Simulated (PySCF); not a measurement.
BHN, SMILES [B]=N (connectivity only; charge and spin as stated), charge +1, multiplicity 1.

Coordinates come from a r2SCAN-D4/def2-TZVPD optimisation. The spin state was assumed, not searched. The isomer is the one that the SMILES or the coordinates give; other isomers of the formula were not compared.

Level of theory: TDA-ωB97X/def2-TZVPD (PySCF 2.14.0).

Vertical excitations; the highest root listed may be one member of a degenerate set. Isolated molecule, no solvent. State labels are in the subgroup C2v.

| state | symmetry | energy (eV) | λ (nm) | f | main pairs |
|---|---|---|---|---|---|
| S1 | B1 | 1.27 | 975 | 0.007 | HOMO−1→LUMO (degenerate set) |
| S2 | B2 | 1.27 | 975 | 0.007 | HOMO→LUMO (degenerate set) |
| S3 | A2 | 7.47 | 166 | 0.000 | HOMO−1→LUMO+2 49 %, HOMO→LUMO+1 49 % |
| S4 | A1 | 7.54 | 164 | 0.000 | HOMO→LUMO+2, HOMO−1→LUMO+1 (degenerate set) |
| S5 | A2 | 7.54 | 164 | 0.000 | HOMO→LUMO+1, HOMO−1→LUMO+2 (degenerate set) |
| S6 | A1 | 8.36 | 148 | 0.004 | HOMO−2→LUMO 92 % |
| S7 | B1 | 12.11 | 102 | 0.099 | HOMO−1→LUMO+3, HOMO−1→LUMO+4 (degenerate set) |
| S8 | B2 | 12.11 | 102 | 0.099 | HOMO→LUMO+3, HOMO→LUMO+4 (degenerate set) |
| S9 | B2 | 12.90 | 96 | 0.030 | HOMO→LUMO+4, HOMO→LUMO+3, HOMO→LUMO+5, HOMO→LUMO+12 (degenerate set) |
| S10 | B1 | 12.90 | 96 | 0.030 | HOMO−1→LUMO+4, HOMO−1→LUMO+3, HOMO−1→LUMO+5, HOMO−1→LUMO+12 (degenerate set) |
| T1 | B2 | 0.89 | 1393 | 0 | HOMO→LUMO (degenerate set) |
| T2 | B1 | 0.89 | 1393 | 0 | HOMO−1→LUMO (degenerate set) |
| T3 | A1 | 6.00 | 207 | 0 | HOMO→LUMO+2 45 %, HOMO−1→LUMO+1 45 % |
| T4 | A1 | 6.73 | 184 | 0 | HOMO−1→LUMO+1 48 %, HOMO→LUMO+2 48 % |
Triplets are in the Tamm–Dancoff approximation.
